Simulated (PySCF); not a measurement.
Gas-phase reaction: SnF2 + 2 BrF = SnBr2 + 2 F2

Method: PySCF energies plus ideal-gas RRHO corrections (1 bar). † marks an energy on the PBE0/def2-TZVP geometry and frequencies. MP2 and CCSD(T) freeze the core. All species are closed-shell singlets. B3LYP is the form with VWN-RPA correlation. Sn: scalar-relativistic def2 core potential, no spin-orbit coupling. Br: all electrons, no relativistic terms. MP2 isn't extrapolated to the basis-set limit; its ΔH°(298 K) is 470.4 kJ in def2-SVP and 530.8 kJ in def2-TZVPP. CCSD(T) isn't extrapolated to the basis-set limit; its ΔH°(298 K) is 441.3 kJ in def2-SVP and 502.0 kJ in def2-TZVPP. The harmonic model lacks anharmonicity and excited electronic states, which grow with temperature; levels with a mode under 35 cm⁻¹ are left out. Soft modes under 120 cm⁻¹ make the harmonic entropy rough for SnBr2.

| level | ΔE electronic, kJ | ΔH°(298 K), kJ | ΔS°(298 K), J/K | ΔG°(1800 K), kJ |
|---|---|---|---|---|
| B3LYP/def2-TZVP† | 522 | 524 | -6 | 537 |
| BLYP/def2-TZVP† | 515 | 516 | -6 | 529 |
| CCSD(T)/def2-SVP† | 440 | 441 | -6 | 454 |
| CCSD(T)/def2-TZVPP† | 500 | 502 | -6 | 515 |
| MP2/def2-SVP† | 469 | 470 | -6 | 483 |
| PBE0/def2-QZVP† | 516 | 517 | -6 | 530 |
| r2SCAN/def2-TZVP† | 496 | 498 | -6 | 510 |
ΔH° is lowest at CCSD(T)/def2-SVP† and highest at B3LYP/def2-TZVP†. No reference value is set beside these.
